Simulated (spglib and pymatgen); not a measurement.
**Ba₂Si structure problem**

Space group Pnma (No. 62); a = 8.5292 Å, b = 5.4252 Å, c = 10.1637 Å, α = β = γ = 90.00°

| atom | site | symmetry | x | y | z |
|---|---|---|---|---|---|
| Ba | 4c | .m. | 0.0209 | 0.2500 | 0.6707 |
| Ba | 4c | .m. | 0.1457 | 0.2500 | 0.0826 |
| Si | 4c | .m. | 0.2491 | 0.2500 | 0.3991 |

Q: Compute the powder pattern for Cu Kα radiation (λ = 1.54184 Å).

A: Simulated powder pattern, Cu Kα, λ = 1.54184 Å (kinematic, ideal powder, no thermal factors, no anomalous dispersion; the 30 strongest lines at most, above 1 %, up to 2θ = 90°):

| 2θ (°) | d (Å) | I/Imax (%) | hkl |
|---|---|---|---|
| 20.34 | 4.366 | 16 | (102) |
| 21.29 | 4.174 | 17 | (111) |
| 26.20 | 3.401 | 100 | (112) |
| 26.59 | 3.353 | 40 | (210) |
| 27.30 | 3.267 | 13 | (202) |
| 28.02 | 3.184 | 56 | (211) |
| 28.35 | 3.149 | 22 | (103) |
| 31.12 | 2.874 | 29 | (013) |
| 32.71 | 2.738 | 24 | (301) |
| 33.02 | 2.713 | 37 | (020) |
| 33.79 | 2.653 | 14 | (203) |
| 35.32 | 2.541 | 7.1 | (004) |
| 36.20 | 2.481 | 8.6 | (302) |
| 39.10 | 2.304 | 6.5 | (122) |
| 41.46 | 2.178 | 6.5 | (303) |
| 43.36 | 2.087 | 11 | (222)+(401) |
| 44.06 | 2.055 | 13 | (123) |
| 45.89 | 1.977 | 7.4 | (105) |
| 46.63 | 1.948 | 13 | (411) |
| 47.16 | 1.927 | 17 | (321) |
| 47.78 | 1.904 | 9.0 | (015) |
| 47.97 | 1.897 | 10 | (223) |
| 49.81 | 1.831 | 6.8 | (322) |
| 51.06 | 1.789 | 23 | (314) |
| 54.96 | 1.671 | 13 | (132) |
| 55.97 | 1.643 | 7.9 | (231) |
| 57.34 | 1.607 | 11 | (511) |
| 57.69 | 1.598 | 7.4 | (125) |
| 68.97 | 1.362 | 6.6 | (226) |
| 72.22 | 1.308 | 8.3 | (334) |

Coordinates from mp-9905 of the Materials Project (computed, not measured). By spglib and pymatgen, symprec 0.01 Å.
